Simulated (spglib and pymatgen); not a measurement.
## DyCdCu in P-62m

Space group P-62m (No. 189); a = 7.4036 Å, b = 7.4036 Å, c = 3.8806 Å, α = 90.00°, β = 90.00°, γ = 120.00°

| atom | site | symmetry | x | y | z |
|---|---|---|---|---|---|
| Dy | 3g | m2m | 0.5876 | 0.5876 | 0.5000 |
| Cd | 3f | m2m | 0.2501 | 0.2501 | 0.0000 |
| Cu | 2c | -6.. | 0.3333 | 0.6667 | 0.0000 |
| Cu | 1b | -62m | 0.0000 | 0.0000 | 0.5000 |

Problem. What layers does a cut along (100) meet, and what is the surface unit cell?

Solution. Surface mesh 3.881 Å × 7.404 Å, angle 90.0°, area 28.73 Å². The stacking repeats (up to a lateral shift) every 6.412 Å. Layers (atoms within 0.1 Å grouped), per mesh:

```csv
layer,height (Å),atoms,gap to next (Å)
1,0.00,Cd,0.53
2,0.53,Cu,0.51
3,1.04,Dy,1.12
4,2.16,Dy,0.51
5,2.67,Cu,0.53
6,3.20,Cd,1.60
7,4.81,Cd Dy Cu,1.60
```

The structure is the DFT-relaxed one (GGA, GGA+U or r2SCAN) of Materials Project entry mp-1078853. Worked out with spglib and pymatgen to 0.01 Å.
